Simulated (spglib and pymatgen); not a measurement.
Total pair distribution g(r) of the ideal crystal, all pairs weighted alike, broadened by a Gaussian of σ = 0.08 Å:

```json
[
 {"r (Å)": "1.1", "g(r)": "0.00"},
 {"r (Å)": "1.2", "g(r)": "0.01"},
 {"r (Å)": "1.3", "g(r)": "0.21"},
 {"r (Å)": "1.4", "g(r)": "1.54"},
 {"r (Å)": "1.5", "g(r)": "3.09"},
 {"r (Å)": "1.6", "g(r)": "2.42"},
 {"r (Å)": "1.7", "g(r)": "0.72"},
 {"r (Å)": "1.8", "g(r)": "0.44"},
 {"r (Å)": "1.9", "g(r)": "1.15"},
 {"r (Å)": "2.0", "g(r)": "0.81"},
 {"r (Å)": "2.1", "g(r)": "0.13"},
 {"r (Å)": "2.2", "g(r)": "0.01"},
 {"r (Å)": "2.3", "g(r)": "0.19"},
 {"r (Å)": "2.4", "g(r)": "1.15"},
 {"r (Å)": "2.5", "g(r)": "1.98"},
 {"r (Å)": "2.6", "g(r)": "1.05"},
 {"r (Å)": "2.7", "g(r)": "0.29"},
 {"r (Å)": "2.8", "g(r)": "0.33"},
 {"r (Å)": "2.9", "g(r)": "0.61"},
 {"r (Å)": "3.0", "g(r)": "0.73"},
 {"r (Å)": "3.1", "g(r)": "0.97"},
 {"r (Å)": "3.2", "g(r)": "1.22"},
 {"r (Å)": "3.3", "g(r)": "1.18"},
 {"r (Å)": "3.4", "g(r)": "0.97"},
 {"r (Å)": "3.5", "g(r)": "0.82"},
 {"r (Å)": "3.6", "g(r)": "0.78"},
 {"r (Å)": "3.7", "g(r)": "0.75"},
 {"r (Å)": "3.8", "g(r)": "0.92"},
 {"r (Å)": "3.9", "g(r)": "1.14"},
 {"r (Å)": "4.0", "g(r)": "1.27"},
 {"r (Å)": "4.1", "g(r)": "1.15"},
 {"r (Å)": "4.2", "g(r)": "1.13"},
 {"r (Å)": "4.3", "g(r)": "1.20"},
 {"r (Å)": "4.4", "g(r)": "1.17"},
 {"r (Å)": "4.5", "g(r)": "1.18"},
 {"r (Å)": "4.6", "g(r)": "1.17"},
 {"r (Å)": "4.7", "g(r)": "1.19"},
 {"r (Å)": "4.8", "g(r)": "1.17"},
 {"r (Å)": "4.9", "g(r)": "1.01"},
 {"r (Å)": "5.0", "g(r)": "0.85"},
 {"r (Å)": "5.1", "g(r)": "0.76"},
 {"r (Å)": "5.2", "g(r)": "0.96"},
 {"r (Å)": "5.3", "g(r)": "1.39"},
 {"r (Å)": "5.4", "g(r)": "1.61"},
 {"r (Å)": "5.5", "g(r)": "1.12"},
 {"r (Å)": "5.6", "g(r)": "0.70"},
 {"r (Å)": "5.7", "g(r)": "0.70"},
 {"r (Å)": "5.8", "g(r)": "0.81"},
 {"r (Å)": "5.9", "g(r)": "0.82"},
 {"r (Å)": "6.0", "g(r)": "0.86"}
]
```

Q: Which structure gives this pair distribution?
A) MgZn3O4, Cm (No. 8), a = 11.7957 Å, b = 3.2544 Å, c = 5.6155 Å, α = γ = 90.00°, β = 118.40°
B) Zn(PO3)2, Cc (No. 9), a = 7.6533 Å, b = 7.6232 Å, c = 16.3063 Å, α = γ = 90.00°, β = 92.17°
C) ZnSeO4, Cmcm (No. 63), a = 5.4880 Å, b = 8.1505 Å, c = 6.5119 Å, α = β = γ = 90.00°
D) Ti6P2O, C2/m (No. 12), a = 9.8403 Å, b = 3.2826 Å, c = 7.6955 Å, α = γ = 90.00°, β = 91.22°

A: B, Zn(PO3)2, Cc (No. 9), a = 7.6533 Å, b = 7.6232 Å, c = 16.3063 Å, α = γ = 90.00°, β = 92.17°

Other candidates: ZnSeO4, DFT-relaxed, Materials Project mp-754358; Ti6P2O, DFT-relaxed, Materials Project mp-1217052; MgZn3O4, DFT-relaxed, Materials Project mp-1221958.

Structure: Materials Project mp-558930, relaxed with DFT. Worked out with spglib and pymatgen to 0.01 Å.
